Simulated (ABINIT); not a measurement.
# Worked example: self-consistent single point of MgH2 (P1, 3 atoms in the cell) in ABINIT

Computed with PBEsol, PAW (JTH v2.0 PBE PAW, files made for PBE) (plane waves; ABINIT).

Input as run:

```
# MgH2, JTH v2.0 PBE PAW
pp_dirpath "./"
pseudos "Mg.GGA_PBE-JTH.xml, H.GGA_PBE-JTH.xml"
acell 6.3633398161 6.3633398161 6.3633398161
rprim
         0.0000000000    0.7071067812    0.7071067812
         0.7071067812    0.0000000000    0.7071067812
         0.7071067812    0.7071067812    0.0000000000
natom 3
ntypat 2
znucl 12 1
typat 1 2 2
xred
         0.9971270000    0.0138020000    0.9631620000
         0.7602450000    0.7612240000    0.7389120000
         0.2426280000    0.2249740000    0.2979250000
ecut 30
pawecutdg 60
pawxcdev 0
ixc -116133
occopt 3
tsmear 0.05 eV
nband 11
kptopt 1
ngkpt 11 11 11
nshiftk 1
shiftk 0 0 0
nstep 80
toldfe 1.0e-09
prtwf 0
prtden 0
```

Output (repeated stretches shortened):

```
 Symmetries : space group P1 (#  1); Bravais aP (primitive triclinic)

 -outvars: echo values of preprocessed input variables --------
            acell      6.3633398161E+00  6.3633398161E+00  6.3633398161E+00 Bohr
             ecut      3.00000000E+01 Hartree
              ixc     -116133
         kptrlatt       11    0    0      0   11    0      0    0   11
          kptrlen      6.99967380E+01
            natom           3
            nband          11
            ngfft          32      32      32
          ngfftdg          48      48      48
             nkpt         666
            nstep          80
             nsym           1
           ntypat           2
           occopt           3
        pawecutdg      6.00000000E+01 Hartree
         pawxcdev           0
            rprim      0.0000000000E+00  7.0710678120E-01  7.0710678120E-01
                       7.0710678120E-01  0.0000000000E+00  7.0710678120E-01
                       7.0710678120E-01  7.0710678120E-01  0.0000000000E+00
          spgroup           1
           toldfe      1.00000000E-09 Hartree
           tsmear      1.83746627E-03 Hartree
            typat      1  2  2
           useylm           1
             xred      9.9712700000E-01  1.3802000000E-02  9.6316200000E-01
                       7.6024500000E-01  7.6122400000E-01  7.3891200000E-01
                       2.4262800000E-01  2.2497400000E-01  2.9792500000E-01
            znucl       12.00000    1.00000

== DATASET  1 ==================================================================

 Real(R)+Recip(G) space primitive vectors, cartesian coordinates (Bohr,Bohr^-1):
 R(1)=  0.0000000  4.4995607  4.4995607  G(1)= -0.1111220  0.1111220  0.1111220
 R(2)=  4.4995607  0.0000000  4.4995607  G(2)=  0.1111220 -0.1111220  0.1111220
 R(3)=  4.4995607  4.4995607  0.0000000  G(3)=  0.1111220  0.1111220 -0.1111220
 Unit cell volume ucvol=  1.8219663E+02 bohr^3
 Angles (23,13,12)=  6.00000000E+01  6.00000000E+01  6.00000000E+01 degrees

 Coarse grid specifications (used for wave-functions):

 getcut: wavevector=  0.0000  0.0000  0.0000  ngfft=  32  32  32
         ecut(hartree)=     30.000   => boxcut(ratio)=   2.03957

 Fine grid specifications (used for densities):

 getcut: wavevector=  0.0000  0.0000  0.0000  ngfft=  48  48  48
         ecut(hartree)=     60.000   => boxcut(ratio)=   2.16329

   1.46376477E+02                                ecore*ucvol(ha*bohr**3)

_setup2: Arith. and geom. avg. npw (full set) are    1430.211    1430.197

--- !BeginCycle
solver: {iscf: 17, nstep: 80, nline: 4, wfoptalg: 10, }
tolerances: {toldfe: 1.00E-09, }
...

     iter   Etot(hartree)      deltaE(h)  residm     nres2
 ETOT  1  -62.825492357020    -6.283E+01 1.394E+01 1.308E+01
 ETOT  2  -64.604218384381    -1.779E+00 4.070E-02 4.649E+00
 ETOT  3  -64.595782418760     8.436E-03 9.417E-02 6.965E-01
 ETOT  4  -64.595778628040     3.791E-06 1.716E-02 4.245E-02
 ETOT  5  -64.595839432945    -6.080E-05 2.621E-03 1.206E-02
 ETOT  6  -64.595845432636    -6.000E-06 1.954E-03 1.983E-04
 ETOT  7  -64.595846259328    -8.267E-07 9.964E-04 4.434E-05
 ETOT  8  -64.595846309393    -5.007E-08 2.776E-04 2.950E-06
 ETOT  9  -64.595846313180    -3.787E-09 1.410E-04 9.738E-07
 ETOT 10  -64.595846311491     1.688E-09 1.369E-04 7.195E-08
 ETOT 11  -64.595846311483     8.953E-12 1.239E-04 1.937E-09
 ETOT 12  -64.595846311482     6.821E-13 1.083E-04 6.037E-11

 At SCF step   12, etot is converged :
  for the second time, diff in etot=  6.821E-13 < toldfe=  1.000E-09

 Cartesian components of stress tensor (hartree/bohr^3)
  sigma(1 1)= -3.77032763E-06  sigma(3 2)=  2.98455352E-05
  sigma(2 2)=  2.31232055E-06  sigma(3 1)=  3.60820733E-05
  sigma(3 3)= -3.95518245E-06  sigma(2 1)= -6.00271595E-05

 ----iterations are completed or convergence reached----

 reduced coordinates (array xred) for    3 atoms
       0.997127000000      0.013802000000      0.963162000000
       0.760245000000      0.761224000000      0.738912000000
       0.242628000000      0.224974000000      0.297925000000
 cartesian forces (eV/Angstrom) at end:
    1      0.46062432180653     0.56673903633060    -0.27476002689008
    2     -0.02823125204027    -0.01304110048826    -0.26156312152529
    3     -0.43239306976626    -0.55369793584235     0.53632314841537
 frms,max,avg= 4.0268971E-01 5.6673904E-01   2.223E-04 -1.689E-04 -9.587E-05 e/A
 length scales=  6.363339816100  6.363339816100  6.363339816100 bohr
              =  3.367334401193  3.367334401193  3.367334401193 angstroms
 Fermi (or HOMO) energy (hartree) =   0.16183   Average Vxc (hartree)=  -0.32838
 Eigenvalues (hartree) for nkpt= 666  k points:
 kpt#   1, nband= 11, wtk=  0.00075, kpt=  0.0000  0.0000  0.0000 (reduced coord)
  -2.63078   -1.41597   -1.41571   -1.41534   -0.20462    0.20006    0.49408    0.50243
   0.50357    0.58860    0.59549
      occupation numbers for kpt#   1
   2.00000    2.00000    2.00000    2.00000    2.00000    0.00000    0.00000    0.00000
   0.00000    0.00000    0.00000
 prteigrs : prtvol=0 or 1, do not print more k-points.

--- !EnergyTerms
comment             : Components of total free energy in Hartree
kinetic             :  4.57755558948720E+00
hartree             :  1.53994094092335E+01
xc                  : -1.88306652239747E+00
Ewald energy        : -2.78487812013852E+01
psp_core            :  8.03398359291734E-01
local_psp           : -4.64618680938162E+01
spherical_terms     : -9.18236828207442E+00
internal            : -6.45957207416608E+01
'-kT*entropy'       : -1.25768908103668E-04
total_energy        : -6.45958465105689E+01
total_energy_eV     : -1.75774237516073E+03
...

-Cartesian components of stress tensor (GPa)         [Pressure=  5.3087E-02 GPa]
- sigma(1 1)= -1.10926850E-01  sigma(3 2)=  8.78085813E-01
- sigma(2 2)=  6.80308078E-02  sigma(3 1)=  1.06157107E+00
- sigma(3 3)= -1.16365466E-01  sigma(2 1)= -1.76605971E+00

 Calculation completed.
```

The run converged in 12 iterations.

The starting cell comes from a database of computed structures (which also holds hypothetical and non-ambient phases and stackings), without a prior relaxation at this level. Its atoms were displaced at random from the sites of space group no. 225. The potentials were made for another functional than the one used.

Cost on one core of a shared machine: roughly 3 min.
